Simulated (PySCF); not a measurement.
Worked example: chemical shift, span and skew from a shielding tensor

C4H5ClSi, SMILES [SiH2](C#CC=C)Cl. Atoms are numbered in the order given.

```xyz
11

C     -3.4783    -0.9346     1.0639
C     -2.6342    -1.4948     0.1757
C     -1.3370    -1.0047    -0.1132
C     -0.2081    -0.6008    -0.3824
Si     1.4587     0.0080    -0.7703
Cl     1.8898     1.6784     0.3819
H     -3.1991    -0.0410     1.6291
H     -4.4673    -1.3653     1.2390
H     -2.9435    -2.3924    -0.3768
H      2.4689    -1.0385    -0.4619
H      1.5380     0.4020    -2.2017
```
Charge 0, spin multiplicity 1.

The structure is a stationary point at r2SCAN-D4/def2-SVP. The geometry has at least one imaginary mode, so it is a saddle point at that level. This is a generated structure with no PubChem entry under its InChIKey; it may be hypothetical.

GIAO shieldings from PBE/pcSseg-1 (PySCF), non-relativistic, no solvent. The symmetric part of the tensor of C2 has the principal values -47.7, 67.2, 152.1 ppm. The same nucleus in TMS has σ = 182.0 ppm at this level (PySCF, at its B3LYP-D3(BJ)/def2-TZVP geometry). Without spin–orbit terms, shifts of atoms bonded to Cl or Br come out too high.

Q: Work out the isotropic shielding, the ¹³C shift against TMS, the span and the skew.

A: 
σ(iso) = (σ11 + σ22 + σ33)/3 = 57.2 ppm. δ = σ(ref) − σ(iso) = 182.0 − (57.2) = 124.8 ppm.
Span Ω = σ33 − σ11 = 199.8 ppm. Skew κ = 3(σ(iso) − σ22)/Ω = -0.15. Tumbling in solution averages the tensor to δ; in a static solid the shielding alone would spread this spin-1/2 line over Ω.
